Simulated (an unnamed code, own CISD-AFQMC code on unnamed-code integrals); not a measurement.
HAl, SMILES `[AlH]` (lower singlet) (charge 0, multiplicity 1). This singlet lies 1.88 eV below the relaxed triplet at the level composite: frozen-core CCSD(T) with HF/cc-pV5Z and the correlation energy extrapolated as X^-3 from cc-pVQZ and cc-pV5Z, plus full CI minus CCSD(T) in cc-pVDZ // B3LYP-D3(BJ)/def2-TZVP (unnamed code).

Z-matrix (Å, degrees):
```
Al
H 1 1.6619
```
Charge 0, spin multiplicity 1.

Frozen-core correlation energies in cc-pVDZ at a geometry from B3LYP-D3(BJ)/def2-TZVP, on an HF energy of -242.45396 Ha (<S^2> = 0.00, restricted and unstable towards unrestricted orbitals). Wave-function levels are from the unnamed code, the walk from an own CISD-AFQMC code on the unnamed code integrals (time step 0.005/Ha, trial state from CCSD amplitudes, largest double 0.10).

```
level    correlation energy (mHa)
-------  ------------------------
MP2                         -51.8
CCSD                        -73.6
CCSD(T)                     -74.6
full CI                     -75.0
```

Question: What correlation energy does phaseless AFQMC give, and where does it lie among these levels?

Answer: -74.8 ± 0.0 mHa (one standard error). AFQMC minus each level: MP2 -23.0 mHa, CCSD -1.1 mHa, CCSD(T) -0.1 mHa, full CI +0.3 mHa.
